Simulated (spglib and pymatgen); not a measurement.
```cif
data_CuLa2Si3
_chemical_formula_sum 'La2 Si3 Cu1'
_space_group_name_H-M_alt 'P-6m2'
_space_group_IT_number 187
_space_group_name_Hall 'P -6 2'
_cell_length_a 4.13034
_cell_length_b 4.13034
_cell_length_c 8.69843
_cell_angle_alpha 90.000
_cell_angle_beta 90.000
_cell_angle_gamma 120.000
loop_
_atom_site_label
_atom_site_type_symbol
_atom_site_symmetry_multiplicity
_atom_site_Wyckoff_symbol
_atom_site_fract_x
_atom_site_fract_y
_atom_site_fract_z
_atom_site_occupancy
La1 La 2 h 0.33333 0.66667 0.24624 1
Si1 Si 1 f 0.66667 0.33333 0.50000 1
Si2 Si 1 a 0.00000 0.00000 0.00000 1
Si3 Si 1 b 0.00000 0.00000 0.50000 1
Cu1 Cu 1 e 0.66667 0.33333 0.00000 1
```

Question: Do the factor-group analysis of the Γ-point phonons.

Answer: Point group -6m2, 6 atoms in the primitive cell, 18 modes. Γ = A1' + 5E' + 5A2'' + E''. Acoustic: E' + A2''. IR active: 4E' + 4A2''. Raman active: A1' + 4E' + E''. Silent: none. (Labels as in phonopy's character tables, standard setting.)

The structure is the DFT-relaxed one (GGA, GGA+U or r2SCAN) of Materials Project entry mp-1223228. Analysis: spglib and pymatgen, 0.01 Å.
